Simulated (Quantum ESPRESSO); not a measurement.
What a tighter setting buys: K_POINTS, CsHgCl3 (P1, 5 atoms in the cell)

```yaml
crystal:
  lattice:
    - [3.81307, 2.20148, 3.12669]
    - [-3.81307, 2.20148, 3.12669]
    - [0.00000, -4.40296, 3.12669]
  atoms:
    - { symbol: Cs, position: [0.00737, 0.01030, 0.01662] }
    - { symbol: Hg, position: [0.51616, 0.51996, 0.51534] }
    - { symbol: Cl, position: [0.51736, 0.51243, 0.01474] }
    - { symbol: Cl, position: [0.01455, 0.51683, 0.51900] }
    - { symbol: Cl, position: [0.52254, 0.01846, 0.51230] }
```

Method of the run: PBEsol, GBRV 1.5 ultrasoft (PBESOL) pseudopotentials (plane waves; Quantum ESPRESSO).

Base settings: ecutwfc = 40 Ry; ecutrho = 200 Ry; occupations = smearing; smearing = fd; degauss = 0.0073499 Ry; potentials = {Cs: cs_pbesol_v1.uspp.F.UPF, Hg: hg_pbesol_v1.uspp.F.UPF, Cl: cl_pbesol_v1.4.uspp.F.UPF}; K_POINTS = automatic 5 5 5 0 0 0; conv_thr = 1e-11 Ry; mixing_beta = 0.3.

Misses are taken against the tightest run, automatic 6 6 6 0 0 0, which need not be fully converged itself. The energy is the free energy per atom.

The count of work is k-points × plane waves × bands × iterations; it is no time, and leaves out set-up, grids and terms that scale otherwise. Core times come from one kind of shared machine and are given to one figure; runs under 30 s give none.

The starting cell comes from a database of computed structures (which also holds hypothetical and non-ambient phases and stackings), without a prior relaxation at this level. Its atoms were displaced at random from the sites of space group no. 160. The run gives no clean gap (levels at the Fermi energy touch, overlap or are partly filled at this smearing), which alone does not show that the compound is a metal.

The runs (K_POINTS): automatic 1 1 1 0 0 0 | automatic 2 2 2 0 0 0 | automatic 3 3 3 0 0 0 | automatic 4 4 4 0 0 0 | automatic 5 5 5 0 0 0 | automatic 6 6 6 0 0 0.

**Question.** Which is the coarsest setting among those run that, with all tighter ones, holds the energy within 10 meV/atom of the reference, and what does it save?

**Answer.** automatic 3 3 3 0 0 0, off by 1.4 meV/atom; it needs 0.12 of the reference's count of work and about 0.2 of the reference's time.

**Question.** For at most 0.1 times the reference's count of work, which run misses the energy least?

**Answer.** automatic 2 2 2 0 0 0, with a miss of 40 meV/atom at a count of 0.071.

**Question.** What does the step from automatic 2 2 2 0 0 0 to automatic 4 4 4 0 0 0 buy?

**Answer.** It takes the miss in the energy from 40 to 2.8 meV/atom, for 4.5 times the count of work and roughly 3 times the time.

```
K_POINTS               energy less reference (meV/atom)  pressure less reference (GPa)  largest difference in the force on any atom (eV/Å)  count of work / reference  core time / reference (rough)
---------------------  --------------------------------  -----------------------------  --------------------------------------------------  -------------------------  -----------------------------
automatic 1 1 1 0 0 0                            365.04                           1.01                                               0.448                      0.012                              –
automatic 2 2 2 0 0 0                            -40.08                          -0.10                                               0.030                      0.071                            0.1
automatic 3 3 3 0 0 0                             -1.43                           0.10                                               0.006                       0.12                            0.2
automatic 4 4 4 0 0 0                             -2.85                          -0.01                                               0.002                       0.32                            0.4
automatic 5 5 5 0 0 0                              0.05                           0.01                                               0.003                       0.55                            0.6
automatic 6 6 6 0 0 0                              0.00                           0.00                                               0.000                        1.0                              1
```

Left out of this page: 1 run of the series outside the window shown, repeating another row's setting, or not comparable.
